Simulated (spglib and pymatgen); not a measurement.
**Ce₃Ga₂: one structure**

```
CELL_PARAMETERS angstrom
      8.39397     0.00000     0.00000
      0.00000     8.39397     0.00000
      0.00000     0.00000     7.19072
ATOMIC_POSITIONS crystal
  Ce 0.50000 0.00000 0.25000
  Ce 0.50000 0.00000 0.75000
  Ce 0.00000 0.50000 0.25000
  Ce 0.00000 0.50000 0.75000
  Ce 0.84298 0.15702 0.50000
  Ce 0.15702 0.84298 0.50000
  Ce 0.34298 0.34298 0.00000
  Ce 0.65702 0.65702 0.00000
  Ce 0.69587 0.69587 0.50000
  Ce 0.30413 0.30413 0.50000
  Ce 0.80413 0.19587 0.00000
  Ce 0.19587 0.80413 0.00000
  Ga 0.62003 0.37997 0.29798
  Ga 0.37997 0.62003 0.70202
  Ga 0.12003 0.12003 0.79798
  Ga 0.87997 0.87997 0.20202
  Ga 0.37997 0.62003 0.29798
  Ga 0.62003 0.37997 0.70202
  Ga 0.87997 0.87997 0.79798
  Ga 0.12003 0.12003 0.20202
```

**Question.** Compute the reciprocal basis b1, b2, b3 (a_i·b_j = 2π δ_ij).

**Answer.** rows in 1/Å:
```
0.7485  0.0000  0.0000
0.0000  0.7485  0.0000
0.0000  0.0000  0.8738
```

Zone volume 0.4896 Å⁻³.

**Question.** Reduce the Γ-centred 4×4×4 Monkhorst–Pack mesh by symmetry and time reversal: how many points are left?

**Answer.** 18 of 64.

Coordinates from mp-1106087 of the Materials Project (computed, not measured). Worked out with spglib and pymatgen to 0.01 Å.
